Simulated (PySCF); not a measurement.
Gas-phase reaction: 2 GeF3 + 2 O ⇌ 2 GeO + 3 F2

Method: PySCF energies plus ideal-gas RRHO corrections (1 bar). † marks an energy on the PBE0/def2-TZVP geometry and frequencies. CCSD(T) freezes the core. Open shells (unrestricted): GeF3 (multiplicity 2), O (multiplicity 3, electronic degeneracy 9); the rest are closed-shell singlets. Spin-orbit splitting is ignored; it lowers the true energy and changes the entropy of O. B3LYP is the form with VWN-RPA correlation. Ge: all electrons, no relativistic terms. GeF3: computed as isolated molecules; such fragments, hydroxides, amides, oligomers or adducts are transient or little studied in the gas. CCSD(T) isn't extrapolated to the basis-set limit; its ΔH°(298 K) is 950.9 kJ in def2-SVP and 972.6 kJ in def2-TZVPP. The harmonic model lacks anharmonicity and excited electronic states, which grow with temperature; levels with a mode under 35 cm⁻¹ are left out. Warning, large T1 diagnostic: GeO (CCSD(T)/def2-SVP†, CCSD(T)/def2-TZVPP†).

ΔH° and ΔS° at 298 K: B3LYP/def2-TZVP† 925 kJ, 130 J/K; CCSD(T)/def2-SVP† 951 kJ, 130 J/K; CCSD(T)/def2-TZVPP† 973 kJ, 130 J/K; HF/def2-TZVP† 1679 kJ, 130 J/K.

### Question
With the heat capacities included, give log10 K (1 bar) at 800, 1000, 1200, 2000, 2500 K from B3LYP/def2-TZVP†, CCSD(T)/def2-SVP†, CCSD(T)/def2-TZVPP†, HF/def2-TZVP†.

### Answer
```tsv
T (K)	B3LYP/def2-TZVP†	CCSD(T)/def2-SVP†	CCSD(T)/def2-TZVPP†	HF/def2-TZVP†
800	-54.1	-55.7	-57.2	-103.3
1000	-42.2	-43.5	-44.7	-81.6
1200	-34.3	-35.4	-36.4	-67.1
2000	-18.7	-19.4	-19.9	-38.4
2500	-14.1	-14.6	-15.1	-29.9
```
